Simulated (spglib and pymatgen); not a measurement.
## PmCl2: a form to analyse

```cif
data_Cl4Pm2
_chemical_formula_sum 'Pm2 Cl4'
_space_group_name_H-M_alt 'P42/mnm'
_space_group_IT_number 136
_space_group_name_Hall '-P 4n 2n'
_cell_length_a 7.08010
_cell_length_b 7.08010
_cell_length_c 3.51657
_cell_angle_alpha 90.000
_cell_angle_beta 90.000
_cell_angle_gamma 90.000
loop_
_atom_site_label
_atom_site_type_symbol
_atom_site_symmetry_multiplicity
_atom_site_Wyckoff_symbol
_atom_site_fract_x
_atom_site_fract_y
_atom_site_fract_z
_atom_site_occupancy
Pm1 Pm 2 a 0.00000 0.00000 0.00000 1
Cl1 Cl 4 f 0.27907 0.27907 0.00000 1
```

Question: Compute the powder pattern for Cu Kα radiation (λ = 1.54184 Å).

Answer: Simulated powder pattern, Cu Kα, λ = 1.54184 Å (kinematic, ideal powder, no thermal factors, no anomalous dispersion; the 30 strongest lines at most, above 1 %, up to 2θ = 90°):

| 2θ (°) | I/Imax (%) | hkl |
|---|---|---|
| 17.72 | 100 | (110) |
| 25.16 | 11 | (200) |
| 28.34 | 52 | (101) |
| 31.08 | 11 | (111) |
| 35.87 | 34 | (220) |
| 38.25 | 66 | (211) |
| 40.28 | 22 | (310) |
| 46.33 | 25 | (301) |
| 48.18 | 4.2 | (311) |
| 51.64 | 11 | (400) |
| 52.01 | 6.1 | (002) |
| 53.44 | 13 | (321) |
| 55.03 | 6.1 | (330) |
| 55.38 | 9.9 | (112) |
| 58.28 | 3.9 | (420) |
| 58.62 | 2.8 | (202) |
| 59.95 | 13 | (411) |
| 64.80 | 11 | (222) |
| 67.45 | 5.9 | (510) |
| 67.77 | 9.5 | (312) |
| 71.88 | 14 | (431)+(501) |
| 76.04 | 2.9 | (440) |
| 76.34 | 6.5 | (402) |
| 77.51 | 12 | (521) |
| 79.12 | 4.2 | (332) |
| 81.88 | 3.0 | (422) |
| 83.61 | 2.5 | (103) |
| 87.05 | 3.9 | (620) |
| 88.48 | 5.7 | (611) |
| 89.06 | 6.1 | (213) |

Coordinates from mp-863657 of the Materials Project (computed, not measured). By spglib and pymatgen, symprec 0.01 Å.
